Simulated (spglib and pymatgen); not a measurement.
**Tm₃(AlNi₃)₂ structure problem**

```
CELL_PARAMETERS angstrom
     -4.43001     4.43001     4.43001
      4.43001    -4.43001     4.43001
      4.43001     4.43001    -4.43001
ATOMIC_POSITIONS crystal
  Tm 0.70529 0.70529 0.00000
  Tm 0.29471 0.29471 0.00000
  Tm 0.00000 0.70529 0.70529
  Tm 0.00000 0.29471 0.29471
  Tm 0.70529 0.00000 0.70529
  Tm 0.29471 0.00000 0.29471
  Al 0.00000 0.00000 0.50000
  Al 0.00000 0.50000 0.00000
  Al 0.50000 0.50000 0.50000
  Al 0.50000 0.00000 0.00000
  Ni 0.33357 0.33357 0.66714
  Ni 0.66643 0.66643 0.33286
  Ni 0.33357 0.66643 0.00000
  Ni 0.66643 0.33357 0.00000
  Ni 0.66714 0.33357 0.33357
  Ni 0.33286 0.66643 0.66643
  Ni 0.00000 0.33357 0.66643
  Ni 0.00000 0.66643 0.33357
  Ni 0.33357 0.66714 0.33357
  Ni 0.66643 0.33286 0.66643
  Ni 0.66643 0.00000 0.33357
  Ni 0.33357 0.00000 0.66643
```

Q: Give it as an XYZ file.

A: 
```xyz
22
Lattice="-4.4300 4.4300 4.4300 4.4300 -4.4300 4.4300 4.4300 4.4300 -4.4300" Properties=species:S:1:pos:R:3 pbc="T T T"
Tm     0.0000     0.0000     6.2489
Tm     0.0000     0.0000     2.6111
Tm     6.2489     0.0000     0.0000
Tm     2.6111     0.0000     0.0000
Tm     0.0000     6.2489     0.0000
Tm     0.0000     2.6111     0.0000
Al     2.2150     2.2150    -2.2150
Al     2.2150    -2.2150     2.2150
Al     2.2150     2.2150     2.2150
Al    -2.2150     2.2150     2.2150
Ni     2.9554     2.9554     0.0000
Ni     1.4746     1.4746     4.4300
Ni     5.9046     2.9554     0.0000
Ni     2.9554     5.9046     0.0000
Ni     0.0000     2.9554     2.9554
Ni     4.4300     1.4746     1.4746
Ni     0.0000     5.9046     2.9554
Ni     0.0000     2.9554     5.9046
Ni     2.9554     0.0000     2.9554
Ni     1.4746     4.4300     1.4746
Ni     2.9554     0.0000     5.9046
Ni     5.9046     0.0000     2.9554
```

Coordinates from mp-1191848 of the Materials Project (computed, not measured). (spglib and pymatgen; tolerance 0.01 Å.)
